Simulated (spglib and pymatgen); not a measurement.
Sm$_{2}$Ti$_{3}$(BiO$_{6}$)$_{2}$: one structure

Space group I4/mmm (No. 139); a = 3.823 Å, b = 3.823 Å, c = 33.100 Å, α = 90.00°, β = 90.00°, γ = 90.00°

| atom | site | symmetry | x | y | z |
|---|---|---|---|---|---|
| Sm | 4e | 4mm | 0.0000 | 0.0000 | 0.0658 |
| Ti | 4e | 4mm | 0.0000 | 0.0000 | 0.3730 |
| Ti | 2b | 4/mmm | 0.0000 | 0.0000 | 0.5000 |
| Bi | 4e | 4mm | 0.0000 | 0.0000 | 0.2110 |
| O | 4e | 4mm | 0.0000 | 0.0000 | 0.3188 |
| O | 8g | 2mm. | 0.0000 | 0.5000 | 0.1135 |
| O | 4d | -4m2 | 0.0000 | 0.5000 | 0.2500 |
| O | 4c | mmm. | 0.0000 | 0.5000 | 0.0000 |
| O | 4e | 4mm | 0.0000 | 0.0000 | 0.4414 |

Treat the ions as point charges Sm +3, Ti +4, Bi +3, O -2: what are the Madelung potentials and the lattice sum per formula unit?

Ewald energy -717.25 eV per Sm2Ti3(BiO6)2 (-69204 kJ/mol). Potentials: Sm (4e) -22.71 V, Ti (4e) -43.97 V, Ti (2b) -38.71 V, Bi (4e) -38.90 V, O (4e at 0.000, 0.000, 0.319) 16.68 V, O (8g) 26.96 V, O (4d) 8.08 V, O (4c) 32.24 V, O (4e at 0.000, 0.000, 0.441) 28.64 V (zero of potential: the cell average). This is the point-charge term alone, without repulsion, polarisation or covalency.

The structure is the DFT-relaxed one (GGA, GGA+U or r2SCAN) of Materials Project entry mp-557438. By spglib and pymatgen, symprec 0.01 Å.
